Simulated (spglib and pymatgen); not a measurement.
Space group F-43m (No. 216); a = 14.3993 Å, b = 14.3993 Å, c = 14.3993 Å, α = 90.00°, β = 90.00°, γ = 90.00°

| atom | site | symmetry | x | y | z |
|---|---|---|---|---|---|
| La | 16e | .3m | 0.9047 | 0.9047 | 0.9047 |
| La | 24g | 2.mm | 0.0616 | 0.2500 | 0.2500 |
| La | 24f | 2.mm | 0.0000 | 0.0000 | 0.3114 |
| Mg | 16e | .3m | 0.6722 | 0.6722 | 0.6722 |
| Rh | 16e | .3m | 0.1087 | 0.1087 | 0.1087 |

Task: Describe the stacking of atomic layers parallel to (110) and the surface mesh of an ideal cut.

Result: Surface mesh 10.182 Å × 14.399 Å, angle 90.0°, area 146.61 Å². The stacking repeats (up to a lateral shift) every 5.091 Å. Layers (atoms within 0.1 Å grouped), per mesh:

```
layer  height (Å)        atoms  gap to next (Å)
-----  ----------  -----------  ---------------
1            0.00           Mg             0.34
2            0.34          La5             0.29
3            0.63           Rh             0.66
4            1.29           Rh             0.29
5            1.58          La5             0.34
6            1.92           Mg             1.59
7            3.51  La6 Mg2 Rh2             1.59
```

Coordinates from mp-1211476 of the Materials Project (computed, not measured). (spglib and pymatgen; tolerance 0.01 Å.)
